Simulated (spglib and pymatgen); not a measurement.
**Ba2LuBiO6: a form to analyse**

Data:

```
CELL_PARAMETERS angstrom
      3.04705     1.75922     4.97140
     -3.04705     1.75922     4.97140
      0.00000    -3.51844     4.97140
ATOMIC_POSITIONS crystal
  Ba 0.74923 0.74923 0.74923
  Ba 0.25077 0.25077 0.25077
  Lu 0.00000 0.00000 0.00000
  Bi 0.50000 0.50000 0.50000
  O  0.23553 0.74641 0.26985
  O  0.76447 0.25359 0.73015
  O  0.26985 0.23553 0.74641
  O  0.73015 0.76447 0.25359
  O  0.74641 0.26985 0.23553
  O  0.25359 0.73015 0.76447
```

Determine the space group and list the independent atoms.

Trigonal, point group -3, Pearson symbol hR10; the primitive cell holds 10 atoms. Sites, in one of the equivalent choices of origin:

Space group R-3, hexagonal axes (No. 148); a = 6.094 Å, b = 6.094 Å, c = 14.914 Å, α = 90.00°, β = 90.00°, γ = 120.00°

| atom | site | symmetry | x | y | z |
|---|---|---|---|---|---|
| Ba | 6c | 3. | 0.0000 | 0.0000 | 0.2508 |
| Lu | 3a | -3. | 0.0000 | 0.0000 | 0.0000 |
| Bi | 3b | -3. | 0.0000 | 0.0000 | 0.5000 |
| O | 18f | 1 | 0.1859 | 0.3375 | 0.0839 |

Structure: Materials Project mp-1078394, relaxed with DFT. (spglib and pymatgen; tolerance 0.01 Å.)
